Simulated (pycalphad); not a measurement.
Source of the numbers: pycalphad with the COST 507 light-alloy database (1999); pressure 1 atm. The data set is of 1999 and partly superseded. The system is extrapolated from its subsystems; higher-order compounds may be missing. Phase fractions are per mole of atoms.

Give the equilibrium state of Al-3.5Fe-4.49Cu (at.%) at 527 °C.

fcc, fraction 0.761, with <0.01 Fe, 2.1 Cu at.%; AL13FE4, fraction 0.148, with 23.6 Fe, no Cu at.%; ALCU_THETA, fraction 0.091, with no Fe, 31.9 Cu at.%.

Give the equilibrium state of Al-3.5Fe-4.49Cu (at.%) at 727 °C.

liquid, fraction 0.893, with 1.1 Fe, 5.0 Cu at.%; AL13FE4, fraction 0.107, with 23.8 Fe, no Cu at.%.

Database names, with the compositions (at.%) that they take in these runs: AL13FE4: Al 76 Fe 24; ALCU_THETA: Al 67 Cu 32. An entry "none" or "no" means that the model of the phase leaves that element out.
